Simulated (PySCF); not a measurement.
Gas-phase reaction: SnH₃F + F ⇌ SnF₂ + 3 H

Computed with PySCF (xtb for GFN2) and rigid-rotor harmonic-oscillator thermochemistry at 1 bar. † marks an energy on the PBE0/def2-TZVP geometry and frequencies; other levels use their own. MP2 and CCSD(T) freeze the core. Open shells (unrestricted): F (multiplicity 2, electronic degeneracy 6), H (multiplicity 2); the rest are closed-shell singlets. GFN2 has no spin-polarisation term. Spin-orbit splitting is ignored; it lowers the true energy and changes the entropy of F. Sn: scalar-relativistic def2 core potential, no spin-orbit coupling. SnH₃F: computed as isolated molecules; such fragments, hydroxides, amides, oligomers or adducts are transient or little studied in the gas. MP2 isn't extrapolated to the basis-set limit; its ΔH°(298 K) is 173.6 kJ in def2-SVP and 153.6 kJ in def2-TZVPP. CCSD(T) isn't extrapolated to the basis-set limit; its ΔH°(298 K) is 232.7 kJ in def2-SVP and 229.3 kJ in def2-TZVPP. The harmonic model lacks anharmonicity and excited electronic states, which grow with temperature; levels with a mode under 35 cm⁻¹ are left out.

ΔH° and ΔS° at 298 K: CCSD(T)/def2-TZVPP† 229 kJ, 201 J/K; GFN2-xTB 220 kJ, 207 J/K; M06-2X/def2-TZVP† 196 kJ, 201 J/K; MP2/def2-SVP† 174 kJ, 201 J/K; PBE/def2-SVP 159 kJ, 201 J/K; PBE0/def2-QZVP† 195 kJ, 201 J/K.

### Question
With the heat capacities included, give log10 K (1 bar) at 500, 1000, 1800, 2000, 2500 K from CCSD(T)/def2-TZVPP†, GFN2-xTB, M06-2X/def2-TZVP†, MP2/def2-SVP†, PBE/def2-SVP, PBE0/def2-QZVP†.

### Answer
| T (K) | CCSD(T)/def2-TZVPP† | GFN2-xTB | M06-2X/def2-TZVP† | MP2/def2-SVP† | PBE/def2-SVP | PBE0/def2-QZVP† |
|---|---|---|---|---|---|---|
| 500 | -13.3 | -12.1 | -9.8 | -7.5 | -5.9 | -9.7 |
| 1000 | -0.9 | -0.2 | 0.9 | 2.1 | 2.8 | 0.9 |
| 1800 | 4.8 | 5.2 | 5.7 | 6.4 | 6.8 | 5.8 |
| 2000 | 5.5 | 5.8 | 6.3 | 6.9 | 7.2 | 6.4 |
| 2500 | 6.7 | 7.0 | 7.4 | 7.9 | 8.1 | 7.4 |
